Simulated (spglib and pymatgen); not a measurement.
BaPrCuTe3 in Cmcm

```cif
data_Ba4Cu4Pr4Te12
_chemical_formula_sum 'Ba4 Pr4 Cu4 Te12'
_space_group_name_H-M_alt 'Cmcm'
_space_group_IT_number 63
_space_group_name_Hall '-C 2c 2'
_cell_length_a 4.52689
_cell_length_b 15.12201
_cell_length_c 11.81532
_cell_angle_alpha 90.000
_cell_angle_beta 90.000
_cell_angle_gamma 90.000
loop_
_atom_site_label
_atom_site_type_symbol
_atom_site_symmetry_multiplicity
_atom_site_Wyckoff_symbol
_atom_site_fract_x
_atom_site_fract_y
_atom_site_fract_z
_atom_site_occupancy
Ba1 Ba 4 c 0.00000 0.25262 0.25000 1
Pr1 Pr 4 a 0.00000 0.00000 0.00000 1
Cu1 Cu 4 c 0.00000 0.53524 0.25000 1
Te1 Te 8 f 0.00000 0.64010 0.06795 1
Te2 Te 4 c 0.00000 0.07042 0.75000 1
```

Problem. How many optical modes are there at Γ, of which symmetry, and which show in IR and Raman spectra?

Solution. Point group mmm, 12 atoms in the primitive cell, 36 modes. Γ = 5Ag + 4B1g + B2g + 5B3g + 2Au + 7B1u + 7B2u + 5B3u. Acoustic: B1u + B2u + B3u. IR active: 6B1u + 6B2u + 4B3u. Raman active: 5Ag + 4B1g + B2g + 5B3g. Silent: 2Au. (Labels as in phonopy's character tables, standard setting.)

The structure is the DFT-relaxed one (GGA, GGA+U or r2SCAN) of Materials Project entry mp-1214381. By spglib and pymatgen, symprec 0.01 Å.
